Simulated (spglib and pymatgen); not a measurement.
An unreduced description of a crystal follows.

```xyz
10
Lattice="5.2058 1.2122 -9.2364 -5.2728 -3.1022 0.7309 6.2823 6.2847 -5.9091" Properties=species:S:1:pos:R:3 pbc="T T T"
F     -1.3640    -1.2357    -3.7434
F      4.4099     3.4462    -7.0446
F      3.8755     0.9283    -8.6963
F      1.7925     1.9064    -6.6818
F      4.3839     2.5311   -11.3041
F      7.0012     4.0710   -11.6669
Li     3.8921     1.3974    -6.5853
Rb     1.2725     0.3188    -4.0934
Rb     1.2390    -0.6262    -8.3462
Y     -1.3472    -0.7598    -1.6016
```

Problem. What is the symmetry of this crystal? Give space group, standard cell and sites.

Solution. Cubic, point group m-3m, Pearson symbol cF40; the primitive cell holds 10 atoms. Sites, in one of the equivalent choices of origin:

Space group Fm-3m (No. 225); a = 8.7133 Å, b = 8.7133 Å, c = 8.7133 Å, α = 90.00°, β = 90.00°, γ = 90.00°

```
atom  site  symmetry       x       y       z
----  ----  --------  ------  ------  ------
Rb      8c      -43m  0.2500  0.2500  0.2500
Li      4b      m-3m  0.5000  0.5000  0.5000
Y       4a      m-3m  0.0000  0.0000  0.0000
F      24e      4m.m  0.0000  0.0000  0.2518
```

The structure is the DFT-relaxed one (GGA, GGA+U or r2SCAN) of Materials Project entry mp-1110649. (spglib and pymatgen; tolerance 0.01 Å.)
